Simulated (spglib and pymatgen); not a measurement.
Space group P2₁/c (No. 14); a = 9.1503 Å, b = 6.7675 Å, c = 9.4769 Å, α = 90.00°, β = 96.47°, γ = 90.00°

| atom | site | symmetry | x | y | z |
|---|---|---|---|---|---|
| Ge | 2c | -1 | 0.0000 | 0.0000 | 0.5000 |
| Pb | 4e | 1 | 0.5374 | 0.2367 | 0.4037 |
| Se | 4e | 1 | 0.1599 | 0.6881 | 0.2943 |
| Se | 4e | 1 | 0.2384 | 0.1874 | 0.1312 |
| O | 4e | 1 | 0.0329 | 0.8814 | 0.3233 |
| O | 4e | 1 | 0.1288 | 0.6928 | 0.1067 |
| O | 4e | 1 | 0.6759 | 0.3086 | 0.1866 |
| O | 4e | 1 | 0.3467 | 0.3606 | 0.2253 |
| O | 4e | 1 | 0.3705 | 0.0605 | 0.0477 |
| O | 4e | 1 | 0.1679 | 0.1690 | 0.4833 |

Task: List all atoms of the conventional cell.

Result: 38 atoms, in fractional coordinates:

```tsv
atom	x	y	z
Ge	0.0000	0.0000	0.5000
Ge	0.0000	0.5000	0.0000
Pb	0.4626	0.7367	0.0963
Pb	0.4626	0.7633	0.5963
Pb	0.5374	0.2367	0.4037
Pb	0.5374	0.2633	0.9037
Se	0.1599	0.6881	0.2943
Se	0.1599	0.8119	0.7943
Se	0.8401	0.1881	0.2057
Se	0.8401	0.3119	0.7057
Se	0.2384	0.1874	0.1312
Se	0.2384	0.3126	0.6312
Se	0.7616	0.6874	0.3688
Se	0.7616	0.8126	0.8688
O	0.0329	0.6186	0.8233
O	0.0329	0.8814	0.3233
O	0.9671	0.1186	0.6767
O	0.9671	0.3814	0.1767
O	0.1288	0.6928	0.1067
O	0.1288	0.8072	0.6067
O	0.8712	0.1928	0.3933
O	0.8712	0.3072	0.8933
O	0.3241	0.6914	0.8134
O	0.3241	0.8086	0.3134
O	0.6759	0.1914	0.6866
O	0.6759	0.3086	0.1866
O	0.3467	0.1394	0.7253
O	0.3467	0.3606	0.2253
O	0.6533	0.6394	0.7747
O	0.6533	0.8606	0.2747
O	0.3705	0.0605	0.0477
O	0.3705	0.4395	0.5477
O	0.6295	0.5605	0.4523
O	0.6295	0.9395	0.9523
O	0.1679	0.1690	0.4833
O	0.1679	0.3310	0.9833
O	0.8321	0.6690	0.0167
O	0.8321	0.8310	0.5167
```

The structure is the DFT-relaxed one (GGA, GGA+U or r2SCAN) of Materials Project entry mp-1198509. (spglib and pymatgen; tolerance 0.01 Å.)
